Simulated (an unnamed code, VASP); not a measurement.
# TaTe in two plane-wave programs, part 2 of 2

Wanted: the spread between two codes on one cell, functional and k mesh. The cell is generated by rule, not measured, and may not be a known phase. The cell is taken from a series of runs on this material, whose earlier steps may have relaxed, scaled, displaced or heated it; both programs get it as it stands.

VASP 6.6.1 and the unnamed code.

So far: Set-up; VASP: zone-centre phonons, RPBE.

The structure was built from a prototype and need not be the compound's stable phase.

**3. The unnamed code: zone-centre phonons, RPBE**

Level of this step: the unnamed code beside VASP: Kohn-Sham DFT, plane waves, RPBE (unnamed code).

The unnamed code runs on its default PAW (the set named soft_2) files.

The same cell, functional, mesh and smearing now go to the unnamed code, which takes its cutoff from its data sets.

input.yaml

```yaml
crystal:
  lattice:
    - [0.0, 2.867501618, 2.867501618]
    - [2.867501618, 0.0, 2.867501618]
    - [2.867501618, 2.867501618, 0.0]
  atoms:
    - { symbol: Ta, position: [0.0, 0.0, 0.0] }
    - { symbol: Te, position: [0.5, 0.5, 0.5] }
kpoints:
  mp_grid: { grid: [16, 16, 16] }
hamiltonian:
  xc: rpbe
scf:
  occupations: { method: methfessel_paxton, width: 0.2 }
output:
  eigenvalues: true
phonons:
  method: dfpt
  qmesh: [2, 2, 2]
  temperatures: { t_max: 1000, t_step: 50 }
  qpath:
    path:
      - [[0.0, 0.0, 0.0], [0.5, 0.0, 0.5], [0.625, 0.25, 0.625]]
      - [[0.375, 0.375, 0.75], [0.0, 0.0, 0.0], [0.5, 0.5, 0.5], [0.5, 0.25, 0.75], [0.5, 0.0, 0.5]]
    npoints: 10
```

The run is started by

```bash
$ dft run input.yaml --threads 8 --pin off --max-ram 14336MiB --backend cpu --events-out ev --progress --plain --runs-dir out
```

Numbers of over 12 decimals in the logs are rounded to 6 here.

Output:

```text
Engine: dft, aarch64-unknown-linux-gnu
Pseudopotentials: kind: paw
Pseudopotential: Ta, paw, valence charge 13, recommended cutoff 420 eV (normal), Ta.paw
Pseudopotential: Te, paw, valence charge 16, recommended cutoff 420 eV (normal), Te.paw
Functional definition: RPBE
  parameter kappa = 0.804
  parameter beta = 0.066725
  exchange = rpbe_x(kappa = kappa, mu = beta*pi^2/3)
  correlation = pbe_c(beta = beta)
Crystal: 2 atoms, lattice volume = 47.156 Å³
Basis set: ecut = 420 eV, 941 PW (Γ), exchange–correlation on 60×60×60 points (8 copies of the dense FFT grid, shifted against one another)
Bands: 19, of which v1, the nominal top of the filled ones, is band 15 counted from 1 (14 counted from 0)
Symmetry: 48 space group operations
k-points: 145 of 4096
Non-local potential: Ta, projectors of the file, l = 0: 3, l = 1: 2, l = 2: 2, l = 3: 1
Non-local potential: Te, projectors of the file, l = 0: 2, l = 1: 2, l = 2: 2, l = 3: 2
PAW form: soft (Blöchl's): semilocal exchange-correlation on the pseudo side does not see the compensation charge
PAW frozen core: Ta, regenerated for the run's functional, and the local potential with it (the file was generated under x = pbe(κ = 0.804, μ = 0.219515), c = pbe(β = 0.066725))
PAW frozen core: Te, regenerated for the run's functional, and the local potential with it (the file was generated under x = pbe(κ = 0.804, μ = 0.219515), c = pbe(β = 0.066725))
PAW one-centre angular grid: Ta, 590 points (default); XC on 64 Gauss nodes
PAW one-centre angular grid: Te, 590 points (default); XC on 64 Gauss nodes
Initial density: superposition of atomic densities (neutral atoms: chi_scale 0, normalization atom), corrected by the library's trained network
Initial wavefunctions: pseudopotential atomic-orbital guess
Functional: x = rpbe, c = pbe(β = 0.066725)
SCF iter   1: F=—  HF=-16931.955878 eV  |F-HF|=—  |Δ(HF+E_count)|=         —  Δρ=2.67e-3  dr2=1.47e-3  ethr=1.77e-3  ⟨swp⟩=5.0  Hψ=13346  notcnv=0
preconditioner: auto → Kerker (q_TF=auto, 2.516 Å⁻¹)  [metal: Δε(μ)=0.012 eV  Ē_g=7.133 eV  σ=0.200 eV  W_gap=0.05  n_scr=14 (ndim 8)  ℏωp=17.9 eV  f_vac=0.000  D(μ)=3.24/eV (n_scr^D=26)]
SCF iter   2: F=—  HF=-16931.956278 eV  |F-HF|=—  |Δ(HF+E_count)|=   4.00e-4  S|Δr|=    0.00e0  Δρ=1.58e-3  dr2=5.57e-4  ethr=5.06e-6  ⟨swp⟩=2.1  Hψ=5782  notcnv=0
SCF iter   3: F=—  HF=-16931.956731 eV  |F-HF|=—  |Δ(HF+E_count)|=   4.54e-4  S|Δr|=    0.00e0  Δρ=4.31e-4  dr2=4.28e-5  ethr=1.92e-6  ⟨swp⟩=2.0  Hψ=3430  notcnv=0
SCF iter   4: F=—  HF=-16931.956753 eV  |F-HF|=—  |Δ(HF+E_count)|=   2.23e-5  S|Δr|=    0.00e0  Δρ=8.00e-5  dr2=1.91e-6  ethr=1.47e-7  ⟨swp⟩=3.0  Hψ=4922  notcnv=0
SCF iter   5: F=—  HF=-16931.956753 eV  |F-HF|=—  |Δ(HF+E_count)|=   4.20e-8  S|Δr|=    0.00e0  Δρ=2.46e-5  dr2=2.58e-7  ethr=6.58e-9  ⟨swp⟩=2.0  Hψ=4709  notcnv=0
SCF iter   6: F=—  HF=-16931.956754 eV  |F-HF|=—  |Δ(HF+E_count)|=   1.93e-7  S|Δr|=    0.00e0  Δρ=5.62e-6  dr2=1.74e-8  ethr=8.90e-10  ⟨swp⟩=2.0  Hψ=3458  notcnv=0
SCF iter   7: F=—  HF=-16931.956754 eV  |F-HF|=—  |Δ(HF+E_count)|=   1.21e-8  S|Δr|=    0.00e0  Δρ=1.22e-6  dr2=4.55e-10  ethr=6.00e-11  ⟨swp⟩=2.4  Hψ=4352  notcnv=0
SCF iter   8: F=—  HF=-16931.956754 eV  |F-HF|=—  |Δ(HF+E_count)|=  5.82e-11  S|Δr|=    0.00e0  Δρ=3.47e-7  dr2=3.46e-11  ethr=1.57e-12  ⟨swp⟩=2.0  Hψ=4775  notcnv=0
SCF iter   9: F=-16931.956754 eV  HF=-16931.956754 eV  |F-HF|=7.28e-12  |Δ(HF+E_count)|=  1.46e-11  S|Δr|=    0.00e0  Δρ=4.00e-8  dr2=4.66e-13  ethr=1.00e-12  ⟨swp⟩=6.5  Hψ=13379  notcnv=0
SCF 1 converged in 9 iterations: F = -16931.956754 eV  dr2 = 4.66e-13
  greatest PAW one-centre occupation: 0.999 electrons in one spin orbital (limit 2), on the Ta atom at site 0 (counted from 0), in its partial waves of l = 0
phonons: the bands overlap, so this run is a metal and interpolates without the dipole-dipole term. If the crystal is really an insulator or semiconductor, its LO-TO splitting is missing
NSCF: frozen V_eff on 145 k-points
NSCF: frozen V_eff on 349 k-points
DFPT response loops at q = (0, 0, 0) (fractional): preconditioner auto → Kerker (q_TF=auto, 2.516 Å⁻¹) (partly filled bands, converged f_vac=0.000); β = 1.00, the filter's whole step (`scf.mixing.beta` (0.50) is not read by the response loops under this deck's `scf.mixing.preconditioner`; to damp them name `kerker` or `kerker_dos`, under which they read `scf.mixing.beta`, and type it under 1.00, their step now; both keys bind the ground state too); Broyden in place of MSR1
NSCF: frozen V_eff on 2196 k-points
DFPT response loops at q = (0, 0, -0.5) (fractional): mixed as the last ones told, above
NSCF: frozen V_eff on 1242 k-points
DFPT response loops at q = (0, -0.5, -0.5) (fractional): mixed as the last ones told, above
SCF converged after 9 iterations
Stability not checked: this state was not tested for a lower state beside it, because cold or Methfessel-Paxton smearing, or corrected tetrahedra, fill the levels in a way that the test cannot read (fill_not_monotonic; see scf.lower_state_search)
Free energy (F): -16931.956754 eV
Harris-Foulkes:  -16931.956754 eV  (|F-HF|=7.28e-12)
Internal energy: -16931.956884 eV  (E = F + TS)
E sigma→0 (E₀):  -16931.956786 eV
Entropy (-TS):   0.000131 eV (0.065 meV/atom)
Fermi energy:    15.231651 eV
--- Per-component energies (eV) ---
  E_band       = -348.655827
  E_kinetic    = 546.947712
  E_local      = -1687.563369  (includes V_loc(G=0)·N_el)
  E_nonlocal   = -296.889366
  E_hartree    = 944.348302
  E_xc         = -342.211683
  E_vxc        = -306.886255  (∫ρ·V_xc dr)
  E_paw        = -13081.140569  (= ΣΔE_a)
  E_vpaw       = -492.961082  (= ΣTr[D̂ρ^β])
  E_aug_tail   = -0.000043  (compensation charges beyond the density's cutoff)
  E_ewald      = -3015.381057
  E_core_change = -0.066811  (= ΣΔE_core)
  E_smearing   = 0.000131  (= −TS)
  E_closure    = 0.000000  (closes the sum)
  Σ components = -16931.956754   (vs F -16931.956754, Δ=0.00e0)
--- Band table (eV; the first three rows and the last of 145) ---
  k-point 0: bands = [... 11 lower, 13.4230, 13.4230, 13.8323, 13.8323, 13.8323, 14.2627, 14.2627, 17.0819]
  k-point 1: bands = [... 11 lower, 12.9718, 12.9718, 13.9281, 13.9281, 14.1464, 14.7350, 14.7350, 17.4305]
  k-point 2: bands = [... 11 lower, 12.3577, 12.3577, 14.0739, 14.0739, 14.3657, 15.5483, 15.5483, 18.2593]
  k-point 144: bands = [... 11 lower, 9.8508, 9.8508, 14.9878, 15.1716, 15.1716, 16.3111, 16.7795, 21.2729]
--- Phonons (Γ-DFPT): 2 representative perturbations + reference (Σ response iterations 6) ---
  ASR residual: 9.955e-5 → 0.000e0 eV/Å²; symmetrization residual: 3.774e-6 eV/Å²
  ASR residual per site (eV/Å²): 4.15e-5 9.95e-5
  Γ frequencies (cm⁻¹): 0.00 0.00 0.00 96.85 96.85 96.85
--- Phonons (arbitrary-q DFPT): 3 irreducible q on the 2×2×2 mesh ---
  q = [0.0000, 0.0000, 0.0000] (star 1, of the zone-centre solve; hermiticity 2.92e-6, symmetrization 2.37e-12): -0.00 0.00 0.00 96.85 96.85 96.85
  q = [0.0000, 0.0000, -0.5000] (star 4, 2 solved perturbations on 1098 of 4096 k-point pairs; hermiticity 2.98e-13, symmetrization 2.47e-12): -60.37 37.64 37.64 123.51 123.51 139.82
  q = [0.0000, -0.5000, -0.5000] (star 3, 4 solved perturbations in 1940 linear systems a pass and spin channel, the states on 621 of 4096 k-point pairs; hermiticity 9.00e-6, symmetrization 3.54e-13): -133.33 -94.07 -94.07 114.32 114.32 139.26
  sum rule: each row above includes the acoustic sum rule's correction from the zone centre's row sums; it moved no ω² by more than (0.46 cm⁻¹)²
  mesh force constants: q→R imaginary residual 7.53e-17; ASR residual 9.955e-5 → 0.000e0 eV/Å²; symmetrization residual 4.441e-15 eV/Å²
  interpolated dispersion: 62 rows × 6 modes
  density of states and harmonic sums: on the 20×20×20 q-mesh, interpolated from the force constants of a 2×2×2 supercell (no non-analytic term)
  largest difference from the sums on the solved wave vectors: F 1.24e-1 eV, S 1.73e-4 and C_V 4.83e-5 eV/K
  zero-point energy: 0.023562 eV/cell   skipped modes (ω ≤ 0): 632, of them read as no rigid motion or as one in doubt: 629 (2.560e0 modes/cell left out, lowest -133.33 cm⁻¹)   left out of the sums: 4.27e-1 of the cell's modes: C_V's classical limit lies that fraction below 3 k_B per atom; for a crystal, a wire or a layer, F and S can be off by more, and a phonons.interpolated_qmesh denser along its periods is the remedy for the sampling
```

Wall time 65 s (8 threads of Arm Neoverse V2, shared host); peak memory 2.5 GiB.

**4. Comparison**

Known differences besides the potentials themselves: VASP's run holds the zone centre alone; the data sets hold 29 valence electrons in the unnamed code (on its default PAW (the set named soft_2) files) and 17 in VASP; the cutoff is 420 eV in the unnamed code and 500 eV in VASP; the unnamed code makes its cores anew for this functional, VASP keeps those of its PBE data sets. Total energies have different zeros and are not compared.

Compared:

```
                  quantity  unnamed  VASP  difference
optical mode 1 to 3 (cm⁻¹)    96.8  97.4     -0.53 %
```

Modes are paired by rising frequency, not by their patterns, so a pair may set unlike modes beside each other; they are those without the splitting of longitudinal modes.

**5. Results**

```yaml
r_m_s_difference_of_the_optical_zone_centre_modes_each_program_s_sorted_by_frequency_zone_centre_phonons_rpbe: 0.52 cm⁻¹
difference_in_optical_mode_1_to_3_zone_centre_phonons_rpbe: -0.5 %
```

In words: The r.m.s. difference of the optical zone-centre modes, each program's sorted by frequency is 0.52 cm⁻¹ (zone-centre phonons, RPBE). The data sets hold unlike numbers of valence electrons (29 in the unnamed code and 17 in VASP), so part of the differences may come from the potentials. Among the rows given in per cent, the largest difference of the zone-centre phonons, RPBE pair is in optical mode 1 to 3, -0.5 %. How closely two codes agree says nothing of how well the functional describes the real material.

[Lines on the potential files, build, host, timing and source positions are cut from VASP's logs without a mark.]

[Logs are printed without paths, hosts, clocks, repeated set-up lines and the standing remarks that a program may print on its own settings, such as how far it seeks lower states.]

[Hosts, paths, dates, database ids (printed as entryN), source tags and the programs' standing remarks are cut or masked in the printed files.]

[VASP runs that did not converge can be left out without a line of their own.]
